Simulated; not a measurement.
# Hyperfine shifts in NaFe2P2HO8 from spin-polarised DFT

Wanted: contact shifts and dipolar anisotropies of 31P, 23Na and 1H in paramagnetic NaFe2P2HO8 at 340 K.

Program: an electronic-structure code. Level of theory: DFT, PBEsol+U, plane-wave PAW, default files (PAW set soft_2), collinear spin, scalar-relativistic. Results are calculated unless marked as measured.

## 1. Starting point

The cell holds 28 atoms: 4 Fe, 4 P, 2 Na, 16 O and 2 H. Cell: a = 5.264 Å, b = 8.716 Å, c = 9.086 Å, α = 95.6°, β = 99.5°, γ = 106.0°.

The cell is a computed entry of the Materials Project; it need not be the form that is stable at ambient conditions. The atoms were relaxed beforehand at this level of theory at fixed cell, with all moments parallel.

## 2. Saturated spin state

The hyperfine field is read from the state with all Fe moments parallel, which stands for the saturated paramagnet. A Hubbard U holds the open shell closer to the ion than the plain functional does, which changes how much spin reaches the ligands.

The input, input.yaml:

```yaml
crystal:
  lattice:
    - [5.2636045503, 0.0, 0.0]
    - [-2.4016424047, 8.3790324461, 0.0]
    - [-1.5069976481, -1.3614443123, 8.8559769609]
  atoms:
    - { symbol: Fe, position: [0.6884805556, 0.3852035752, 0.0980886442], spin: 4.0 }
    - { symbol: Fe, position: [0.7802208112, 0.891405862, 0.7413186634], spin: 4.0 }
    - { symbol: Fe, position: [0.3116212226, 0.6148080411, 0.9019452489], spin: 4.0 }
    - { symbol: Fe, position: [0.2197512978, 0.108610023, 0.2586388068], spin: 4.0 }
    - { symbol: P, position: [0.1214221749, 0.247538308, 0.9378448908] }
    - { symbol: P, position: [0.8785289258, 0.7524261522, 0.0621388536] }
    - { symbol: P, position: [0.8443790077, 0.2513403004, 0.4166269891] }
    - { symbol: P, position: [0.1556630108, 0.7486987021, 0.5833788487] }
    - { symbol: Na, position: [0.3958013754, 0.1789649651, 0.668851406] }
    - { symbol: Na, position: [0.6042063376, 0.8210491181, 0.3311659061] }
    - { symbol: O, position: [0.806782331, 0.3234599269, 0.5767519797] }
    - { symbol: O, position: [0.1932995008, 0.676566298, 0.4232683528] }
    - { symbol: O, position: [0.6950204374, 0.616575798, 0.1298325074] }
    - { symbol: O, position: [0.3046343068, 0.383365503, 0.8700089231] }
    - { symbol: O, position: [0.856228304, 0.2786655931, 0.9598590178] }
    - { symbol: O, position: [0.1436581419, 0.7211762399, 0.0401906049] }
    - { symbol: O, position: [0.8764819716, 0.3860254394, 0.3161121495] }
    - { symbol: O, position: [0.1235802208, 0.6140337541, 0.6839141226] }
    - { symbol: O, position: [0.9309119729, 0.911267348, 0.1689251264] }
    - { symbol: O, position: [0.0691452979, 0.0886327461, 0.8311726914] }
    - { symbol: O, position: [0.5883734772, 0.1083060239, 0.3557746789] }
    - { symbol: O, position: [0.4116403686, 0.8917717506, 0.6441869652] }
    - { symbol: O, position: [0.300594091, 0.2425266368, 0.0934902424] }
    - { symbol: O, position: [0.6994595922, 0.7575488339, 0.906497518] }
    - { symbol: O, position: [0.0956968935, 0.1915630032, 0.4399788969] }
    - { symbol: O, position: [0.9043167174, 0.8084530429, 0.5600043565] }
    - { symbol: H, position: [0.9327078332, 0.4377937886, 0.6192364238] }
    - { symbol: H, position: [0.0673938224, 0.5622242266, 0.3807961851] }
magnetization:
  spin_polarized: true
kpoints:
  mp_grid: { grid: [5, 3, 3] }
scf:
  lower_state_search: "off"
  occupations: { method: fermi_dirac, width: 0.02 }
hamiltonian:
  xc: pbesol
  hubbard: [{ species: Fe, l: d, u_eff: 3 }]
output:
  efg:
    contact_densities: true
    quadrupole_moments_barn: { Na: 0.104, O: -0.02558, H: 0.00285783 }
  forces: false
  write_density: true
  write_potential: true
  elf: true
  volumetric_format: npy
```

Started as:

```bash
$ dft run input.yaml --threads 4 --pin off --max-ram 16384MiB --backend cpu --events-out ev --progress --plain --runs-dir out
```

Numbers of over 12 decimals in the logs are rounded to 6 here.

The log of the run:

```text
[a pick of lines, long numbers rounded; other set-up, energy and force rows are left out]
Functional definition: PBEsol
Crystal: 28 atoms, lattice volume = 390.583 Å³
Basis set: ecut = 420 eV, 7627 PW (Γ)
Symmetry: 1 space group operations
Magnetic group: BNS 1.1 (UNI 1), of the structure as read, at distance tolerance 7.3e-5 Å
k-points: 23 of 45 (time reversal used)
Functional: x = pbesol(κ = 0.804, μ = 0.123457), c = pbesol(β = 0.046)
SCF iter   1: F=—  HF=-32751.643801 eV  |F-HF|=—  |Δ(HF+E_count)|=         —  Δρ=2.78e-1 (↑8.52e-2 ↓2.78e-1)  dr2=6.12e2  dr2_m=4.32e1  M=6.118 μB ∫|m|=7.132 μB  β_m=0.30  ethr=3.10e-3  ⟨swp⟩=7.1  Hψ=27819  notcnv=0  defer=195
preconditioner: auto → Kerker (q_TF=auto, 2.440 Å⁻¹)  [metal: Δε(μ)=0.001 eV  Ē_g=14.274 eV  σ=0.020 eV  W_gap=0.02  n_scr=98 (ndim 8)  ℏωp=23.2 eV  f_vac=0.116  D(μ)=12.95/eV (n_scr^D=98)]
SCF iter   2: F=—  HF=-32728.269254 eV  |F-HF|=—  |Δ(HF+E_count)|=    2.34e1  Δρ=8.66e-2 (↑6.76e-2 ↓8.66e-2)  dr2=6.42e1  dr2_m=2.51e0  M=16.447 μB ∫|m|=16.517 μB  β_m=0.30  ethr=3.10e-3  ⟨swp⟩=4.5  Hψ=14600  notcnv=0  defer=1144
SCF iter   3: F=—  HF=-32719.345295 eV  |F-HF|=—  |Δ(HF+E_count)|=    8.92e0  Δρ=8.65e-2 (↑3.42e-2 ↓8.65e-2)  dr2=5.10e1  dr2_m=5.16e0  M=16.000 μB ∫|m|=16.066 μB  β_m=0.30  ethr=3.10e-3  ⟨swp⟩=3.7  Hψ=12884  notcnv=0  defer=1108
SCF iter   4: F=—  HF=-32717.591836 eV  |F-HF|=—  |Δ(HF+E_count)|=    1.75e0  Δρ=6.17e-2 (↑2.43e-2 ↓6.17e-2)  dr2=2.36e1  dr2_m=2.67e0  M=16.000 μB ∫|m|=16.032 μB  β_m=0.30  ethr=3.10e-3  ⟨swp⟩=2.5  Hψ=12396  notcnv=0  defer=1128
SCF iter   5: F=—  HF=-32718.495846 eV  |F-HF|=—  |Δ(HF+E_count)|=   9.04e-1  Δρ=8.33e-2 (↑1.79e-2 ↓8.33e-2)  dr2=4.68e1  dr2_m=4.86e0  M=16.000 μB ∫|m|=16.048 μB  β_m=0.23  ethr=3.10e-3  ⟨swp⟩=3.7  Hψ=10504  notcnv=0  defer=1128
SCF iter   6: F=—  HF=-32716.771594 eV  |F-HF|=—  |Δ(HF+E_count)|=    1.72e0  Δρ=3.35e-2 (↑1.46e-2 ↓3.35e-2)  dr2=4.78e0  dr2_m=8.15e-1  M=16.000 μB ∫|m|=16.055 μB  β_m=0.45  ethr=3.10e-3  ⟨swp⟩=2.5  Hψ=8699  notcnv=0  defer=1129
SCF iter   7: F=—  HF=-32717.746158 eV  |F-HF|=—  |Δ(HF+E_count)|=   9.75e-1  Δρ=2.38e-2 (↑9.27e-3 ↓2.38e-2)  dr2=2.62e0  dr2_m=4.31e-1  M=16.000 μB ∫|m|=16.058 μB  β_m=0.75  ethr=2.39e-3  ⟨swp⟩=3.0  Hψ=8393  notcnv=0  defer=1129
SCF iter   8: F=—  HF=-32718.383048 eV  |F-HF|=—  |Δ(HF+E_count)|=   6.37e-1  Δρ=9.82e-3 (↑5.62e-3 ↓9.82e-3)  dr2=9.00e-1  dr2_m=6.09e-2  M=16.000 μB ∫|m|=16.067 μB  β_m=0.73  ethr=1.31e-3  ⟨swp⟩=3.7  Hψ=9846  notcnv=0  defer=1124
SCF iter   9: F=—  HF=-32718.343759 eV  |F-HF|=—  |Δ(HF+E_count)|=   3.93e-2  Δρ=4.24e-3 (↑2.99e-3 ↓4.24e-3)  dr2=3.36e-1  dr2_m=1.15e-2  M=16.000 μB ∫|m|=16.056 μB  β_m=0.82  ethr=4.50e-4  ⟨swp⟩=3.1  Hψ=11548  notcnv=0  defer=1125
SCF iter  10: F=—  HF=-32718.329397 eV  |F-HF|=—  |Δ(HF+E_count)|=   1.44e-2  Δρ=2.48e-3 (↑1.49e-3 ↓2.48e-3)  dr2=1.44e-1  dr2_m=4.81e-3  M=16.000 μB ∫|m|=16.056 μB  β_m=0.91  ethr=1.68e-4  ⟨swp⟩=3.2  Hψ=8784  notcnv=0  defer=1127
[...]
preconditioner: auto → Resta (q_TF=auto, 2.440 Å⁻¹)  ε∞=3.4  [insulator: Δε(μ)=2.555 eV  Ē_g=15.469 eV  σ=0.020 eV  W_gap=1.00  n_scr=98 (ndim 8)  ℏωp=24.1 eV  f_vac=0.233  D(μ)=0.00/eV (n_scr^D=0)  ε∞_Penn≈3.4]
[...]
SCF iter  23: F=—  HF=-32718.344366 eV  |F-HF|=—  |Δ(HF+E_count)|=   1.72e-4  Δρ=7.93e-5 (↑2.73e-5 ↓7.93e-5)  dr2=1.51e-5  dr2_m=5.04e-6  M=16.000 μB ∫|m|=16.050 μB  β_m=1.00  ethr=1.38e-8  ⟨swp⟩=3.0  Hψ=12077  notcnv=0  defer=1124
SCF iter  24: F=—  HF=-32718.344457 eV  |F-HF|=—  |Δ(HF+E_count)|=   9.01e-5  Δρ=5.98e-5 (↑2.27e-5 ↓5.98e-5)  dr2=8.87e-6  dr2_m=2.90e-6  M=16.000 μB ∫|m|=16.049 μB  β_m=1.00  ethr=7.56e-9  ⟨swp⟩=3.0  Hψ=12107  notcnv=0  defer=1124
SCF iter  25: F=—  HF=-32718.344496 eV  |F-HF|=—  |Δ(HF+E_count)|=   3.95e-5  Δρ=4.73e-5 (↑2.18e-5 ↓4.73e-5)  dr2=6.71e-6  dr2_m=1.68e-6  M=16.000 μB ∫|m|=16.049 μB  β_m=1.00  ethr=4.44e-9  ⟨swp⟩=2.8  Hψ=10045  notcnv=0  defer=1124
SCF iter  26: F=—  HF=-32718.344541 eV  |F-HF|=—  |Δ(HF+E_count)|=   4.49e-5  Δρ=3.30e-5 (↑2.32e-5 ↓3.30e-5)  dr2=6.45e-6  dr2_m=5.63e-7  M=16.000 μB ∫|m|=16.049 μB  β_m=1.00  ethr=3.35e-9  ⟨swp⟩=3.1  Hψ=12610  notcnv=0  defer=1124
SCF iter  27: F=—  HF=-32718.344546 eV  |F-HF|=—  |Δ(HF+E_count)|=   4.86e-6  Δρ=2.41e-5 (↑1.90e-5 ↓2.41e-5)  dr2=3.85e-6  dr2_m=2.90e-7  M=16.000 μB ∫|m|=16.049 μB  β_m=0.98  ethr=3.22e-9  ⟨swp⟩=2.8  Hψ=10212  notcnv=0  defer=1124
SCF iter  28: F=—  HF=-32718.344548 eV  |F-HF|=—  |Δ(HF+E_count)|=   1.98e-6  Δρ=1.89e-5 (↑1.36e-5 ↓1.89e-5)  dr2=2.10e-6  dr2_m=1.90e-7  M=16.000 μB ∫|m|=16.049 μB  β_m=0.99  ethr=1.93e-9  ⟨swp⟩=2.8  Hψ=9994  notcnv=0  defer=1124
SCF iter  29: F=—  HF=-32718.344549 eV  |F-HF|=—  |Δ(HF+E_count)|=   1.54e-6  Δρ=9.95e-6 (↑6.53e-6 ↓9.95e-6)  dr2=4.57e-7  dr2_m=5.91e-8  M=16.000 μB ∫|m|=16.049 μB  β_m=1.00  ethr=1.05e-9  ⟨swp⟩=2.6  Hψ=10143  notcnv=0  defer=1124
SCF iter  30: F=—  HF=-32718.344550 eV  |F-HF|=—  |Δ(HF+E_count)|=   5.70e-7  Δρ=6.70e-6 (↑5.92e-6 ↓6.70e-6)  dr2=3.26e-7  dr2_m=2.21e-8  M=16.000 μB ∫|m|=16.049 μB  β_m=0.92  ethr=2.28e-10  ⟨swp⟩=3.0  Hψ=10051  notcnv=0  defer=1124
[...]
electrostatic potential = -976.474477 V   contact ρ = 5875.439313 e/Å³   contact ρ_s (e/Å³): all electrons +0.010771, valence +0.010458
  atom  11  O  V_zz =   +11.021576   η = 0.9448   by run symmetry: allowed   C_q = -6.8171 MHz
            electrostatic potential = -617.646712 V   contact ρ = 2141.605425 e/Å³   contact ρ_s (e/Å³): all electrons +0.041044, valence +0.051790
  atom  12  O  V_zz =   +11.019647   η = 0.9448   by run symmetry: allowed   C_q = -6.8159 MHz
            electrostatic potential = -617.646969 V   contact ρ = 2141.605648 e/Å³   contact ρ_s (e/Å³): all electrons +0.041051, valence +0.051798
  atom  13  O  V_zz =    +8.345192   η = 0.3776   by run symmetry: allowed   C_q = -5.1617 MHz
            electrostatic potential = -618.368965 V   contact ρ = 2142.721460 e/Å³   contact ρ_s (e/Å³): all electrons +0.484328, valence +0.568553
  atom  14  O  V_zz =    +8.348566   η = 0.3775   by run symmetry: allowed   C_q = -5.1638 MHz
            electrostatic potential = -618.370254 V   contact ρ = 2142.720301 e/Å³   contact ρ_s (e/Å³): all electrons +0.483600, valence +0.567706
  atom  15  O  V_zz =    +9.615997   η = 0.1335   by run symmetry: allowed   C_q = -5.9477 MHz
            electrostatic potential = -618.347089 V   contact ρ = 2142.071393 e/Å³   contact ρ_s (e/Å³): all electrons +0.355820, valence +0.431824
  atom  16  O  V_zz =    +9.615490   η = 0.1327   by run symmetry: allowed   C_q = -5.9474 MHz
            electrostatic potential = -618.346382 V   contact ρ = 2142.071896 e/Å³   contact ρ_s (e/Å³): all electrons +0.356160, valence +0.432157
  atom  17  O  V_zz =    +8.898126   η = 0.6115   by run symmetry: allowed   C_q = -5.5037 MHz
            electrostatic potential = -618.252631 V   contact ρ = 2142.421089 e/Å³   contact ρ_s (e/Å³): all electrons +0.449875, valence +0.495564
  atom  18  O  V_zz =    +8.898239   η = 0.6112   by run symmetry: allowed   C_q = -5.5038 MHz
            electrostatic potential = -618.252934 V   contact ρ = 2142.422339 e/Å³   contact ρ_s (e/Å³): all electrons +0.450071, valence +0.495714
  atom  19  O  V_zz =    +9.482222   η = 0.2266   by run symmetry: allowed   C_q = -5.8650 MHz
            electrostatic potential = -618.413614 V   contact ρ = 2141.975509 e/Å³   contact ρ_s (e/Å³): all electrons +0.421337, valence +0.502645
  atom  20  O  V_zz =    +9.480728   η = 0.2260   by run symmetry: allowed   C_q = -5.8640 MHz
            electrostatic potential = -618.414798 V   contact ρ = 2141.976059 e/Å³   contact ρ_s (e/Å³): all electrons +0.421594, valence +0.502983
  atom  21  O  V_zz =    +8.954224   η = 0.2341   by run symmetry: allowed   C_q = -5.5384 MHz
            electrostatic potential = -618.292713 V   contact ρ = 2142.316114 e/Å³   contact ρ_s (e/Å³): all electrons +0.306201, valence +0.367550
  atom  22  O  V_zz =    +8.953120   η = 0.2347   by run symmetry: allowed   C_q = -5.5377 MHz
            electrostatic potential = -618.292789 V   contact ρ = 2142.316774 e/Å³   contact ρ_s (e/Å³): all electrons +0.305893, valence +0.367235
  atom  23  O  V_zz =    +8.387043   η = 0.7851   by run symmetry: allowed   C_q = -5.1876 MHz
            electrostatic potential = -617.969468 V   contact ρ = 2142.034380 e/Å³   contact ρ_s (e/Å³): all electrons +0.779628, valence +0.886392
  atom  24  O  V_zz =    +8.389485   η = 0.7839   by run symmetry: allowed   C_q = -5.1891 MHz
            electrostatic potential = -617.969175 V   contact ρ = 2142.034780 e/Å³   contact ρ_s (e/Å³): all electrons +0.779964, valence +0.886722
  atom  25  O  V_zz =    +8.592865   η = 0.5373   by run symmetry: allowed   C_q = -5.3149 MHz
            electrostatic potential = -618.368243 V   contact ρ = 2142.547221 e/Å³   contact ρ_s (e/Å³): all electrons +0.374678, valence +0.442610
  atom  26  O  V_zz =    +8.594445   η = 0.5373   by run symmetry: allowed   C_q = -5.3159 MHz
            electrostatic potential = -618.368552 V   contact ρ = 2142.546605 e/Å³   contact ρ_s (e/Å³): all electrons +0.374696, valence +0.442619
  atom  27  H  V_zz =    +2.215877   η = 0.1427   by run symmetry: allowed   C_q = +0.1531 MHz
            electrostatic potential = -35.595873 V   contact ρ = 2.475368 e/Å³   contact ρ_s (e/Å³): all electrons +0.000644, valence +0.000643
  atom  28  H  V_zz =    +2.215620   η = 0.1427   by run symmetry: allowed   C_q = +0.1531 MHz
            electrostatic potential = -35.596154 V   contact ρ = 2.475425 e/Å³   contact ρ_s (e/Å³): all electrons +0.000645, valence +0.000644
--- Band table (eV; the first three rows and the last of 46) ---
  k-point 0 ↑: bands = ["-84.0737", "-84.0735", "-84.0651", "-84.0639", "-51.2413", "-51.2407", "-51.1046", "-51.1044", "-50.3112", "-50.3084", "-50.0869", "-50.0862", "-49.4341", "-49.4334", "-49.3263", "-49.3260", "-46.0179", "-46.0178", "-18.1362", "-18.1277", "-18.1124", "-18.1101", "-18.1060", "-18.0996", "-17.6655", "-17.4123", "-17.3094", "-17.2349", "-15.7498", "-15.5024", "-14.9589", "-14.9263", "-14.8493",  [...]
  k-point 1 ↑: bands = ["-84.0737", "-84.0735", "-84.0651", "-84.0639", "-51.2413", "-51.2407", "-51.1046", "-51.1044", "-50.3112", "-50.3084", "-50.0869", "-50.0862", "-49.4341", "-49.4334", "-49.3263", "-49.3260", "-46.0179", "-46.0178", "-18.1363", "-18.1290", "-18.1124", "-18.1100", "-18.1060", "-18.0996", "-17.6587", "-17.4098", "-17.3178", "-17.2372", "-15.7445", "-15.5028", "-14.9579", "-14.9241", "-14.8458",  [...]
  k-point 2 ↑: bands = ["-84.0737", "-84.0735", "-84.0651", "-84.0639", "-51.2413", "-51.2407", "-51.1046", "-51.1044", "-50.3112", "-50.3084", "-50.0869", "-50.0862", "-49.4341", "-49.4334", "-49.3263", "-49.3260", "-46.0179", "-46.0178", "-18.1344", "-18.1300", "-18.1139", "-18.1101", "-18.1069", "-18.0993", "-17.6452", "-17.4359", "-17.2939", "-17.2477", "-15.7479", "-15.5002", "-14.9550", "-14.9248", "-14.8416",  [...]
  k-point 22 ↓: bands = ["-79.9375", "-79.9365", "-79.9256", "-79.9252", "-46.5641", "-46.5632", "-46.5378", "-46.5370", "-46.2568", "-46.2550", "-46.1680", "-46.1673", "-46.0176", "-46.0175", "-45.8667", "-45.8660", "-45.8426", "-45.8421", "-18.1321", "-18.1225", "-18.1177", "-18.1148", "-18.1020", "-18.0984", "-17.5837", "-17.3434", "-17.1679", "-17.1086", "-15.7020", "-15.4228", "-14.8645", "-14.8334", "-14.7861", [...]
Occupation matrices written to <dir>
[key lines of the parts left out:]
SCF converged after 32 iterations
Magnetization: 16.0000 μB (108.0000 up, 92.0000 down)
Free energy (F): -32718.344550 eV
Fermi energy:    5.626639 eV
```

Elapsed: 5 min, on 4 threads of Arm Neoverse V2, shared host; peak memory 2.8 GiB.

The cell holds 16.00 μB on 4 Fe, so S = 2.00. The contact field is B = (2μ₀/3) μB ρ_s, 7.769 T for 1 e/Å³, and A_iso = γB/(2πS) sums over all ions. The valence part leaves out the polarisation of the shells that the files keep in the core (H has none; for Li and Na most or all inner electrons count as valence):

| site | atom | atoms in cell | links to Fe | field (T) | valence part (T) | A_iso (MHz) |
| --- | --- | --- | --- | --- | --- | --- |
| P(1) | 5 | 2 | 5 Fe through links of 107° (1), 124 to 131° (2) and 141 to 144° (2) | 3.81 | 3.74 | 32.9 |
| P(2) | 7 | 2 | 3 Fe through links of 119° (1) and 129° (2) | 1.63 | 1.61 | 14.1 |
| Na | 9 | 2 | 5 Fe through links of 100 to 108° (2), 110 to 114° (2) and 139° (1) | 0.0836 | 0.0812 | 0.471 |
| H | 27 | 2 | no Fe linked through a nearest anion | 0.00500 | 0.00500 | 0.107 |
| O(1) | 11 | 2 | no Fe within 3.2 Å | 0.319 | 0.402 | -0.921 |
| O(2) | 13 | 2 | bonded to 2 Fe at 2.00 to 2.64 Å | 3.76 | 4.42 | -10.9 |
| O(3) | 15 | 2 | bonded to 1 Fe at 1.95 Å | 2.76 | 3.36 | -7.98 |
| O(4) | 17 | 2 | bonded to 1 Fe at 2.06 Å | 3.50 | 3.85 | -10.1 |
| O(5) | 19 | 2 | bonded to 1 Fe at 1.95 Å | 3.27 | 3.91 | -9.45 |
| O(6) | 21 | 2 | bonded to 1 Fe at 1.99 Å | 2.38 | 2.86 | -6.87 |
| O(7) | 23 | 2 | bonded to 2 Fe at 2.02 to 2.07 Å | 6.06 | 6.89 | -17.5 |
| O(8) | 25 | 2 | bonded to 1 Fe at 2.01 Å | 2.91 | 3.44 | -8.40 |

Spin density in the bc plane at fractional x = 0.096, with atoms of P and O and H within 0.2 Å of it.

Ten even steps from '0' (-0.02 × 1e-1 e/Å³) to '9' (8.57 × 1e-1 e/Å³), each cell a mean:
```
000000000000000000000000
000000000000000000000000
000000000000011000000000
000000000000000000000000
000000000000000000000000
000000000000000000000000
000000000000000000000000
000000000000000000000000
000000000000000000000000
000000000000000000000000
000000000000000000000000
000000000000000000000000
000000000000000000000000
000000000000000000000000
000000000000000000000000
000000000000000000000000
123300000000000000000000
159600000000000000000000
159400000000000000000000
023100000000000000000000
000000000000000000000000
000000000000000000000000
000000000000000000000000
000000000000000000000000
```
Columns run along b (8.7 Å), rows up along c (9.1 Å). Atoms in or near the plane, at fractional coordinates: P at (0.25, 0.94), O at (0.61, 0.68), O at (0.09, 0.83), O at (0.19, 0.44), H at (0.56, 0.38).

[end of part 1 of 2]

[Logs are printed without paths, hosts, clocks, repeated set-up lines and the standing remarks that a program may print on its own settings, such as how far it seeks lower states.]

[Hosts, paths, dates, database ids (printed as entryN), source tags and the programs' standing remarks are cut or masked in the printed files.]
